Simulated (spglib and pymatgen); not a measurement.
```yaml
crystal:
  lattice:
    - [6.43488, 0.00000, 0.00000]
    - [-3.21744, 5.57277, 0.00000]
    - [0.00000, 0.00000, 10.39218]
  atoms:
    - { symbol: Ba, position: [0.33333, 0.66667, 0.49096] }
    - { symbol: Ba, position: [0.66667, 0.33333, 0.99096] }
    - { symbol: Y, position: [0.33333, 0.66667, 0.13426] }
    - { symbol: Y, position: [0.66667, 0.33333, 0.63426] }
    - { symbol: Zn, position: [0.82937, 0.65874, 0.31713] }
    - { symbol: Zn, position: [0.17063, 0.82937, 0.81713] }
    - { symbol: Zn, position: [0.34126, 0.17063, 0.31713] }
    - { symbol: Zn, position: [0.17063, 0.34126, 0.81713] }
    - { symbol: Zn, position: [0.82937, 0.17063, 0.31713] }
    - { symbol: Zn, position: [0.65874, 0.82937, 0.81713] }
    - { symbol: Ga, position: [0.00000, 0.00000, 0.56709] }
    - { symbol: Ga, position: [0.00000, 0.00000, 0.06709] }
    - { symbol: O, position: [0.49466, 0.98933, 0.26332] }
    - { symbol: O, position: [0.50534, 0.49466, 0.76332] }
    - { symbol: O, position: [0.01067, 0.50534, 0.26332] }
    - { symbol: O, position: [0.50534, 0.01067, 0.76332] }
    - { symbol: O, position: [0.49466, 0.50534, 0.26332] }
    - { symbol: O, position: [0.98933, 0.49466, 0.76332] }
    - { symbol: O, position: [0.00000, 0.00000, 0.74878] }
    - { symbol: O, position: [0.00000, 0.00000, 0.24878] }
    - { symbol: O, position: [0.84091, 0.68182, 0.51027] }
    - { symbol: O, position: [0.15909, 0.84091, 0.01027] }
    - { symbol: O, position: [0.31818, 0.15909, 0.51027] }
    - { symbol: O, position: [0.15909, 0.31818, 0.01027] }
    - { symbol: O, position: [0.84091, 0.15909, 0.51027] }
    - { symbol: O, position: [0.68182, 0.84091, 0.01027] }
```

Question: Convert this structure to an XYZ file.

Answer: 
```xyz
26
Lattice="6.4349 0.0000 0.0000 -3.2174 5.5728 0.0000 0.0000 0.0000 10.3922" Properties=species:S:1:pos:R:3 pbc="T T T"
Ba     0.0000     3.7152     5.1021
Ba     3.2174     1.8576    10.2982
Y      0.0000     3.7152     1.3953
Y      3.2174     1.8576     6.5913
Zn     3.2174     3.6710     3.2957
Zn    -1.5705     4.6219     8.4918
Zn     1.6470     0.9509     3.2957
Zn     0.0000     1.9018     8.4918
Zn     4.7879     0.9509     3.2957
Zn     1.5705     4.6219     8.4918
Ga     0.0000     0.0000     5.8933
Ga     0.0000     0.0000     0.6972
O      0.0000     5.5133     2.7365
O      1.6602     2.7567     7.9326
O     -1.5572     2.8161     2.7365
O      3.2174     0.0595     7.9326
O      1.5572     2.8161     2.7365
O      4.7747     2.7567     7.9326
O      0.0000     0.0000     7.7815
O      0.0000     0.0000     2.5854
O      3.2174     3.7996     5.3028
O     -1.6818     4.6862     0.1067
O      1.5356     0.8866     5.3028
O      0.0000     1.7731     0.1067
O      4.8993     0.8866     5.3028
O      1.6818     4.6862     0.1067
```

Structure: Materials Project mp-1192369, relaxed with DFT. By spglib and pymatgen, symprec 0.01 Å.
